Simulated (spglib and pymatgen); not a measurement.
Simulated powder pattern, Cu Kα1, λ = 1.54056 Å (kinematic, ideal powder, no thermal factors, no anomalous dispersion; the 14 strongest lines at most, above 1 %, up to 2θ = 90°):

| 2θ (°) | I/Imax (%) |
|---|---|
| 24.07 | 100 |
| 33.03 | 40 |
| 35.53 | 14 |
| 40.73 | 27 |
| 43.38 | 13 |
| 49.29 | 18 |
| 53.86 | 41 |
| 57.27 | 14 |
| 57.34 | 6.6 |
| 62.23 | 14 |
| 63.80 | 19 |
| 71.61 | 5.2 |
| 80.31 | 6.3 |
| 88.21 | 7.8 |

Problem. Which structure gives this pattern?
(A) TlNiF3, Pm-3m (No. 221), a = b = c = 4.0874 Å, α = β = γ = 90.00°
(B) LiMnF4, C2/m (No. 12), a = 6.5632 Å, b = 6.2410 Å, c = 3.1188 Å, α = γ = 90.00°, β = 93.26°
(C) LiNiF3, R-3, hexagonal axes (No. 148), a = b = 5.0493 Å, c = 13.8078 Å, α = β = 90.00°, γ = 120.00°
(D) SrNiF4, Cmc2₁ (No. 36), a = 4.0216 Å, b = 14.5241 Å, c = 5.6486 Å, α = β = γ = 90.00°

Solution. C, LiNiF3, R-3, hexagonal axes (No. 148), a = b = 5.0493 Å, c = 13.8078 Å, α = β = 90.00°, γ = 120.00°

Other candidates: SrNiF4, DFT-relaxed, Materials Project mp-1208631; TlNiF3, DFT-relaxed, Materials Project mp-998761; LiMnF4, DFT-relaxed, Materials Project mp-776117.

Coordinates from mp-758501 of the Materials Project (computed, not measured). Analysis: spglib and pymatgen, 0.01 Å.
